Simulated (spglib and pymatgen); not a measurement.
Total pair distribution g(r) of the ideal crystal, all pairs weighted alike, broadened by a Gaussian of σ = 0.08 Å:

(r (Å), g(r)): (1.4, 0.00); (1.5, 0.09); (1.6, 0.65); (1.7, 1.24); (1.8, 1.28); (1.9, 1.27); (2.0, 0.85); (2.1, 0.67); (2.2, 0.42); (2.3, 0.18); (2.4, 0.47); (2.5, 0.73); (2.6, 0.76); (2.7, 1.20); (2.8, 2.20); (2.9, 1.95); (3.0, 1.03); (3.1, 0.67); (3.2, 0.76); (3.3, 0.87); (3.4, 1.06); (3.5, 1.34); (3.6, 1.57); (3.7, 1.30); (3.8, 0.88); (3.9, 0.79); (4.0, 0.81); (4.1, 0.77); (4.2, 0.86); (4.3, 0.70); (4.4, 0.64); (4.5, 0.78); (4.6, 0.88); (4.7, 1.06); (4.8, 1.66); (4.9, 1.58); (5.0, 1.13); (5.1, 0.92); (5.2, 0.90); (5.3, 0.98); (5.4, 1.12); (5.5, 0.93); (5.6, 0.85); (5.7, 0.94); (5.8, 1.06); (5.9, 1.24); (6.0, 0.91)

Q: To which candidate does the pair distribution belong?
A) VAg(SO4)2, C2/m (No. 12), a = 8.2068 Å, b = 5.2503 Å, c = 7.4379 Å, α = γ = 90.00°, β = 91.46°
B) VAgH2O4, Pnma (No. 62), a = 7.2447 Å, b = 3.7024 Å, c = 15.8602 Å, α = β = γ = 90.00°
C) VAgTeO5, P2₁/c (No. 14), a = 5.9478 Å, b = 11.5434 Å, c = 6.9006 Å, α = γ = 90.00°, β = 102.69°
D) VAgSeO5, Pbcm (No. 57), a = 4.0781 Å, b = 20.2389 Å, c = 5.2356 Å, α = β = γ = 90.00°

A: C, VAgTeO5, P2₁/c (No. 14), a = 5.9478 Å, b = 11.5434 Å, c = 6.9006 Å, α = γ = 90.00°, β = 102.69°

Other candidates: VAg(SO4)2, DFT-relaxed, Materials Project mp-1207873; VAgSeO5, DFT-relaxed, Materials Project mp-557135; VAgH2O4, DFT-relaxed, Materials Project mp-24576.

Structure: Materials Project mp-645743, relaxed with DFT. Analysis: spglib and pymatgen, 0.01 Å.
